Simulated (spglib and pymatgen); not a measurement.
Simulated powder pattern, Co Kα, λ = 1.79026 Å (kinematic, ideal powder, no thermal factors, no anomalous dispersion; the 14 strongest lines at most, above 1 %, up to 2θ = 90°):

| 2θ (°) | I/Imax (%) |
|---|---|
| 28.64 | 100 |
| 36.03 | 55 |
| 36.09 | 30 |
| 40.25 | 27 |
| 43.54 | 15 |
| 44.54 | 34 |
| 46.66 | 65 |
| 46.71 | 35 |
| 50.14 | 34 |
| 53.82 | 46 |
| 59.30 | 21 |
| 71.39 | 17 |
| 77.10 | 15 |
| 80.77 | 15 |

### Question
Pick the candidate that matches the pattern.
A) TbReB4, Pbam (No. 55), a = 5.9787 Å, b = 11.5583 Å, c = 3.6188 Å, α = β = γ = 90.00°
B) Tb3B7W, Cmcm (No. 63), a = 3.4864 Å, b = 16.0845 Å, c = 9.5258 Å, α = β = γ = 90.00°
C) Tb2ReC2, Pnma (No. 62), a = 6.5822 Å, b = 5.1390 Å, c = 9.9012 Å, α = β = γ = 90.00°
D) Tb(CoB)4, P4₂/nmc, origin choice 1 (No. 137), a = b = 5.0004 Å, c = 6.9782 Å, α = β = γ = 90.00°

### Answer
A, TbReB4, Pbam (No. 55), a = 5.9787 Å, b = 11.5583 Å, c = 3.6188 Å, α = β = γ = 90.00°

Other candidates: Tb3B7W, DFT-relaxed, Materials Project mp-1191743; Tb(CoB)4, DFT-relaxed, Materials Project mp-1106036; Tb2ReC2, DFT-relaxed, Materials Project mp-972246.

Coordinates from mp-1192121 of the Materials Project (computed, not measured). (spglib and pymatgen; tolerance 0.01 Å.)
